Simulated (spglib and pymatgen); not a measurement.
## Tb5Bi3 in Pnma

Space group Pnma (No. 62); a = 12.1202 Å, b = 9.4920 Å, c = 8.3031 Å, α = 90.00°, β = 90.00°, γ = 90.00°

```
atom  site  symmetry       x       y       z
----  ----  --------  ------  ------  ------
Tb      8d         1  0.0654  0.0616  0.1895
Tb      4c       .m.  0.2263  0.2500  0.8299
Tb      4c       .m.  0.0046  0.2500  0.5218
Tb      4c       .m.  0.2908  0.2500  0.3413
Bi      4c       .m.  0.0275  0.7500  0.0992
Bi      8d         1  0.3253  0.0077  0.0632
```

All Tb atoms are moved by 0.15 Å along [010], the rest is kept.

Q: Which space group has the crystal after this change?

A: Orthorhombic, point group mm2 (order 4, from 8), Pearson symbol oP32. Sites in one of the equivalent settings:

Space group Pna2₁ (No. 33); a = 12.1202 Å, b = 8.3031 Å, c = 9.4920 Å, α = β = γ = 90.00°

```
atom  site  symmetry       x       y       z
----  ----  --------  ------  ------  ------
Tb      4a         1  0.0654  0.1895  0.4226
Tb      4a         1  0.0654  0.1895  0.0458
Tb      4a         1  0.2263  0.8299  0.2342
Tb      4a         1  0.0046  0.5218  0.2342
Tb      4a         1  0.2908  0.3413  0.2342
Bi      4a         1  0.0275  0.0992  0.7500
Bi      4a         1  0.3253  0.0632  0.4923
Bi      4a         1  0.3253  0.0632  0.0077
```

Coordinates from mp-1198601 of the Materials Project (computed, not measured). Analysis: spglib and pymatgen, 0.01 Å.
